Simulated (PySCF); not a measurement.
C₂HF₄, SMILES F[C](F)C(F)F (connectivity only; charge and spin as stated), charge +1, multiplicity 1. Heavy atoms are numbered as in [F:1][C:2]([F:3])[CH:4]([F:5])[F:6]. Hydrogens are named by the atom that carries them.

The structure is a stationary point at r2SCAN-D4/def2-SVP. The multiplicity is an assumed one; other spin states were not compared. The isomer is the one that the SMILES or the coordinates give; other isomers of the formula were not compared. The values are those of a single conformer.

The numbers are results of PBE0/pcSseg-1 (PySCF), not measurements.

GIAO shieldings, no solvent; atoms alike by connectivity are averaged. δ = σ(ref) − σ: ¹⁹F against CFCl3 (σ = 167.2 ppm); ¹³C against TMS (σ = 186.3 ppm); ¹H against TMS (σ = 31.56 ppm), references at their B3LYP-D3(BJ)/def2-TZVP geometries, non-relativistic.

Computed chemical shifts:
```
nucleus    atoms  count  δ (ppm)
-------  -------  -----  -------
¹⁹F           F1      2    142.7
¹⁹F           F5      2   -142.4
¹³C           C2      1    216.0
¹³C      C4 (CH)      1    115.3
¹H       H on C4      1     7.53
```
